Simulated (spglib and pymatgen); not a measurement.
**CoH in Fm-3m**

Space group Fm-3m (No. 225); a = b = c = 3.686 Å, α = β = γ = 90.00°

```tsv
atom	site	symmetry	x	y	z
Co	4a	m-3m	0.0000	0.0000	0.0000
H	4b	m-3m	0.5000	0.5000	0.5000
```

**Question.** How many optical modes are there at Γ, of which symmetry, and which show in IR and Raman spectra?

**Answer.** Point group m-3m, 2 atoms in the primitive cell, 6 modes. Γ = 2T1u. Acoustic: T1u. IR active: T1u. Raman active: none. Silent: none. (Labels as in phonopy's character tables, standard setting.)

**Question.** Which tensor components does the point group allow?

**Answer.** 
```
Property                                                                                Value
------------------------  -------------------------------------------------------------------
Point group                                                                              m-3m
Centre of inversion                                                                       yes
Chiral (Sohncke) group                                                                     no
Spontaneous polarisation                                                            forbidden
Dielectric tensor                                       1 independent; non-zero ε11, ε22, ε33
Piezoelectric tensor                                                                 all zero
Elastic tensor            3 independent; non-zero C11, C12, C13, C22, C23, C33, C44, C55, C66
```

(Cartesian frame: a along x, b in the xy plane; Voigt indices.)

Structure: Materials Project mp-1206874, relaxed with DFT. Worked out with spglib and pymatgen to 0.01 Å.
